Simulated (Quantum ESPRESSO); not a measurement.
Field gradients of Li₂BeF₄ from PBE PAW (JTH datasets; density from pw.x of a modified build of Quantum ESPRESSO, gradients reconstructed from it by a script). The input of pw.x:

```
&CONTROL
  calculation = 'scf'
  prefix = 'x'
  pseudo_dir = './pseudo'
  outdir = './out'
  tprnfor = .true.
/
&SYSTEM
  ibrav = 0
  nat = 42
  ntyp = 3
  ecutwfc = 45
  ecutrho = 180
  occupations = 'fixed'
  nbnd = 118
/
&ELECTRONS
  conv_thr = 1e-11
/
ATOMIC_SPECIES
Li 6.940 Li.GGA_PBE-JTH.UPF
Be 9.012 Be.GGA_PBE-JTH.UPF
F 18.998 F.GGA_PBE-JTH.UPF
CELL_PARAMETERS angstrom
    6.612665053383     3.817823948632     2.945617000000
   -6.612665053383     3.817823948632     2.945617000000
   -0.000000000000    -7.635647897264     2.945617000000
ATOMIC_POSITIONS crystal
Li     0.898300000000     0.723060000000     0.123290000000
Li     0.101700000000     0.276940000000     0.876710000000
Li     0.123290000000     0.898300000000     0.723060000000
Li     0.876710000000     0.101700000000     0.276940000000
Li     0.723060000000     0.123290000000     0.898300000000
Li     0.276940000000     0.876710000000     0.101700000000
Li     0.561410000000     0.387360000000     0.795130000000
Li     0.438590000000     0.612640000000     0.204870000000
Li     0.795130000000     0.561410000000     0.387360000000
Li     0.204870000000     0.438590000000     0.612640000000
Li     0.387360000000     0.795130000000     0.561410000000
Li     0.612640000000     0.204870000000     0.438590000000
Be     0.233960000000     0.052430000000     0.460850000000
Be     0.766040000000     0.947570000000     0.539150000000
Be     0.460850000000     0.233960000000     0.052430000000
Be     0.539150000000     0.766040000000     0.947570000000
Be     0.052430000000     0.460850000000     0.233960000000
Be     0.947570000000     0.539150000000     0.766040000000
F      0.733720000000     0.397060000000     0.688510000000
F      0.266280000000     0.602940000000     0.311490000000
F      0.688510000000     0.733720000000     0.397060000000
F      0.311490000000     0.266280000000     0.602940000000
F      0.397060000000     0.688510000000     0.733720000000
F      0.602940000000     0.311490000000     0.266280000000
F      0.026440000000     0.974760000000     0.307760000000
F      0.973560000000     0.025240000000     0.692240000000
F      0.307760000000     0.026440000000     0.974760000000
F      0.692240000000     0.973560000000     0.025240000000
F      0.974760000000     0.307760000000     0.026440000000
F      0.025240000000     0.692240000000     0.973560000000
F      0.243220000000     0.929400000000     0.571880000000
F      0.756780000000     0.070600000000     0.428120000000
F      0.571880000000     0.243220000000     0.929400000000
F      0.428120000000     0.756780000000     0.070600000000
F      0.929400000000     0.571880000000     0.243220000000
F      0.070600000000     0.428120000000     0.756780000000
F      0.363180000000     0.035790000000     0.356580000000
F      0.636820000000     0.964210000000     0.643420000000
F      0.356580000000     0.363180000000     0.035790000000
F      0.643420000000     0.636820000000     0.964210000000
F      0.035790000000     0.356580000000     0.363180000000
F      0.964210000000     0.643420000000     0.636820000000
K_POINTS automatic
3 3 3 0 0 0
```
The geometry is a computed Materials Project entry, not a measured one. It is Li2BeF4 in R-3; whether this form has been observed was not checked. Stability against distortions was not tested.

Vzz is the sum of three terms, each taken along its main axis: the smooth valence density, the ions (nucleus and frozen core) with the augmentation charges of all other spheres, and the all-electron minus smooth density in the atom's own sphere. The split hangs on the datasets.  Cores are frozen. Against all-electron runs on small test molecules, this scheme's |Vzz| missed by −6 to +4 % (−29 % in KF) on F.

| site | smooth valence density | ions and other spheres | own sphere | Vzz (a.u.) |
|---|---|---|---|---|
| F1 (atoms 19, 20, 21, 22, 23, 24) | -0.171 | 0.287 | ___ | ___ |
| F2 (atoms 25, 26, 27, 28, 29, 30) | -0.165 | 0.280 | ___ | ___ |
| F3 (atoms 31, 32, 33, 34, 35, 36) | -0.105 | 0.224 | ___ | ___ |
| F4 (atoms 37, 38, 39, 40, 41, 42) | -0.218 | 0.329 | ___ | ___ |

Complete the blanks.


- F1 (atoms 19, 20, 21, 22, 23, 24), own sphere: 0.530
- F1 (atoms 19, 20, 21, 22, 23, 24), Vzz (a.u.): 0.646
- F2 (atoms 25, 26, 27, 28, 29, 30), own sphere: 0.523
- F2 (atoms 25, 26, 27, 28, 29, 30), Vzz (a.u.): 0.638
- F3 (atoms 31, 32, 33, 34, 35, 36), own sphere: 0.547
- F3 (atoms 31, 32, 33, 34, 35, 36), Vzz (a.u.): 0.666
- F4 (atoms 37, 38, 39, 40, 41, 42), own sphere: 0.504
- F4 (atoms 37, 38, 39, 40, 41, 42), Vzz (a.u.): 0.615
